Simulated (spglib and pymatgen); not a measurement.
Total pair distribution g(r) of the ideal crystal, all pairs weighted alike, broadened by a Gaussian of σ = 0.08 Å:

(r (Å), g(r)): (2.0, 0.00); (2.1, 0.01); (2.2, 0.39); (2.3, 2.49); (2.4, 3.35); (2.5, 0.95); (2.6, 0.14); (2.7, 1.01); (2.8, 2.55); (2.9, 1.37); (3.0, 0.40); (3.1, 0.94); (3.2, 0.75); (3.3, 0.14); (3.4, 0.45); (3.5, 2.48); (3.6, 3.26); (3.7, 2.08); (3.8, 0.95); (3.9, 0.13); (4.0, 0.01); (4.1, 0.12); (4.2, 0.97); (4.3, 1.87); (4.4, 1.17); (4.5, 1.03); (4.6, 0.81); (4.7, 0.51); (4.8, 0.37); (4.9, 0.16); (5.0, 0.38); (5.1, 0.79); (5.2, 0.67); (5.3, 0.15); (5.4, 0.28); (5.5, 1.85); (5.6, 2.89); (5.7, 1.79); (5.8, 1.35); (5.9, 0.85); (6.0, 0.70)

**Question.** Which structure gives this pair distribution?
A) K2NiO2, I4/mmm (No. 139), a = b = 3.9237 Å, c = 12.7397 Å, α = β = γ = 90.00°
B) KSmO2, R-3m, hexagonal axes (No. 166), a = b = 3.5624 Å, c = 18.6413 Å, α = β = 90.00°, γ = 120.00°
C) Sm2SO2, P-3m1 (No. 164), a = b = 3.9031 Å, c = 6.7336 Å, α = β = 90.00°, γ = 120.00°
D) KTlO2, R-3m, hexagonal axes (No. 166), a = b = 3.4535 Å, c = 18.3067 Å, α = β = 90.00°, γ = 120.00°

**Answer.** B, KSmO2, R-3m, hexagonal axes (No. 166), a = b = 3.5624 Å, c = 18.6413 Å, α = β = 90.00°, γ = 120.00°

Other candidates: KTlO2, DFT-relaxed, Materials Project mp-8175; Sm2SO2, DFT-relaxed, Materials Project mp-5598; K2NiO2, DFT-relaxed, Materials Project mp-19252.

Structure: Materials Project mp-1178133, relaxed with DFT. By spglib and pymatgen, symprec 0.01 Å.
